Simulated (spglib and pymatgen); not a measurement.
## SmMgPd: one structure

The cell below is in an arbitrary setting: basis, origin, orientation and order of atoms are not standard.

```yaml
crystal:
  lattice:
    - [1.96334, 13.56235, 0.30928]
    - [-2.02288, -7.33579, 3.97197]
    - [4.78228, 5.65730, -1.49243]
  atoms:
    - { symbol: Mg, position: [0.22371, 0.46929, 0.12330] }
    - { symbol: Mg, position: [0.74383, 0.98941, 0.36324] }
    - { symbol: Mg, position: [0.98377, 0.22935, 0.60318] }
    - { symbol: Pd, position: [0.98377, 0.72935, 0.86324] }
    - { symbol: Pd, position: [0.65044, 0.89601, 0.02990] }
    - { symbol: Pd, position: [0.31711, 0.56268, 0.69657] }
    - { symbol: Sm, position: [0.57030, 0.31588, 0.27671] }
    - { symbol: Sm, position: [0.98377, 0.72935, 0.44977] }
    - { symbol: Sm, position: [0.39724, 0.14282, 0.86324] }
```

**Question.** What is the symmetry of this crystal? Give space group, standard cell and sites.

**Answer.** Hexagonal, point group -6m2, Pearson symbol hP9; the primitive cell holds 9 atoms. Sites, in one of the equivalent choices of origin:

Space group P-62m (No. 189); a = b = 7.557 Å, c = 4.072 Å, α = β = 90.00°, γ = 120.00°

```tsv
atom	site	symmetry	x	y	z
Sm	3g	m2m	0.5865	0.5865	0.5000
Mg	3f	m2m	0.2399	0.2399	0.0000
Pd	2c	-6..	0.3333	0.6667	0.0000
Pd	1b	-62m	0.0000	0.0000	0.5000
```

Coordinates from mp-1079743 of the Materials Project (computed, not measured). Analysis: spglib and pymatgen, 0.01 Å.
